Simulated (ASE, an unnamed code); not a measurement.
One thermal frame of composition Mg2Zn, cell Mg32Zn16, brought to this temperature after a much hotter stage, at a temperature that wasn't checked against the liquidus, so perhaps supercooled [in the CHGNet run: it was liquid; mean temperature 654 K (target 670 K); density 2.83 g/cm³, volume +6 % from the start cell's], 670 K, computed in the unnamed code (plane waves, PAW) at several levels on the same positions and k-sampling (one point, (1/4, 1/4, 1/4)); no spin polarisation or spin-orbit coupling.

The frame comes from MD with CHGNet (ASE). The base level is PBE (cutoff 420 eV), whose static pressure on this k-sampling is -0.5 GPa. On the run's last frame a denser k-mesh moved the forces by 0.056 eV/Å rms, the static pressure by -0.14 GPa and the free energy by -14 meV/atom, which is about how far such values are converged. CHGNet's forces on these frames are only 0.83 times the DFT ones, so the atoms are displaced more than DFT's own dynamics would at this temperature. That check is the base level's. Differences between levels on one k-sampling err less than the absolute values. Cutoffs of the other levels: 500 eV for r2SCAN, the files' default (420 eV for most) otherwise. Volume per atom 22.27 Å³.

| level | static pressure less the base's (GPa) | rms force change from the base (eV/Å) | cost |
|---|---|---|---|
| PBE | 0 | 0 | (base) |
| r2SCAN | … | 0.05 | around 110 core-seconds (rough) |
| PBEsol | … | 0.04 | around 30 core-seconds (rough) |
| LDA | … | 0.08 | very roughly 30 core-seconds |

Problem. Fill in the missing entries.

Solution. 
- r2SCAN, static pressure less the base's (GPa): -1.3
- PBEsol, static pressure less the base's (GPa): -1.4
- LDA, static pressure less the base's (GPa): -2.9

The unnamed code is a quantum-chemistry and plane-wave program.
